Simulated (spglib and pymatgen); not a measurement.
A powder of NaSe is hexagonal.

Simulated powder pattern, Co Kα, λ = 1.79026 Å (kinematic, ideal powder, no thermal factors, no anomalous dispersion; the 18 strongest lines at most, above 1 %, up to 2θ = 90°):

```csv
2θ (°),I/Imax (%)
25.69,39
27.47,100
32.25,22
38.87,10
39.05,53
45.30,81
47.18,26
52.81,5.5
53.80,16
56.28,43
61.19,17
61.32,14
67.48,9.1
72.90,13
75.02,18
79.44,13
83.68,14
85.04,9.9
```

Problem. What lattice and cell parameters give these lines?

Solution. Centring P, a = b = 4.649 Å, c = 10.761 Å, α = β = 90.00°, γ = 120.00°. Lines: 25.69° (1 0 -1 0), 27.47° (1 0 -1 1), 32.25° (1 0 -1 2), 38.87° (0004), 39.05° (1 0 -1 3), 45.30° (1 1 -2 0), 47.18° (1 0 -1 4), 52.81° (2 0 -2 0), 53.80° (2 0 -2 1), 56.28° (1 0 -1 5), 61.19° (1 1 -2 4), 61.32° (2 0 -2 3), 67.48° (2 0 -2 4), 72.90° (2 1 -3 1), 75.02° (2 0 -2 5), 79.44° (2 1 -3 3), 83.68° (3 0 -3 0), 85.04° (2 1 -3 4). The structure behind the pattern has space group P6₃/mmc (No. 194); the lines alone need not fix it.

The structure is the DFT-relaxed one (GGA, GGA+U or r2SCAN) of Materials Project entry mp-15668. (spglib and pymatgen; tolerance 0.01 Å.)
